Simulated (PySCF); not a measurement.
Job for PySCF: R-B3LYP/3-21G on C3H7B (SMILES C=CBC).

```python
from pyscf import gto, scf, dft, mp
from pyscf.data.elements import chemcore

mol = gto.M(
    atom='''
    C    -2.11615717    0.12684705    0.21475279
    C    -0.84034971    0.53138358    0.25679701
    B     0.33127014   -0.47246218    0.25078941
    C     1.83554395   -0.05917317    0.29879910
    H    -2.36262967   -0.92894462    0.17492896
    H    -2.95467776    0.81617466    0.21813071
    H    -0.65326928    1.60359028    0.29573913
    H     0.05211862   -1.63768351    0.20662966
    H     2.36408727   -0.46998818   -0.57010130
    H     2.32373946   -0.52560394    1.16323090
    H     2.02032417    1.01586002    0.33764673
    ''',
    basis='3-21g',
    charge=0, spin=0, verbose=3, max_memory=1800)
mf = dft.RKS(mol, xc='b3lyp')
mf.conv_tol = 1e-8
mf.max_cycle = 100
mf.kernel()
if not mf.converged:
    mf = mf.newton().run(mf.mo_coeff, mf.mo_occ)
```

Output:

```
converged SCF energy = -142.580985994618
```

The run converged.

Cost: very roughly 6 core-seconds.
